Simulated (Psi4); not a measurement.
A dimer, CH2O ··· Na+ (SMILES C=O and [Na+]) (charge +1); the first 4 atoms form monomer A.

```
5

C     -0.0058     0.0008    -0.0002
O      1.1808    -0.1591     0.0599
H     -0.7133    -0.8510    -0.0195
H     -0.4617     1.0093    -0.0402
Na     3.2570    -0.5843     0.1158
```

Task: What interaction energy does SAPT0/jun-cc-pVDZ, all electrons correlated run with Psi4 give, and which attractive term is the largest?

Result: Total -27.37 kcal/mol: electrostatics -28.82, exchange 9.65, induction -8.03, dispersion -0.17. The most attractive term is electrostatics.
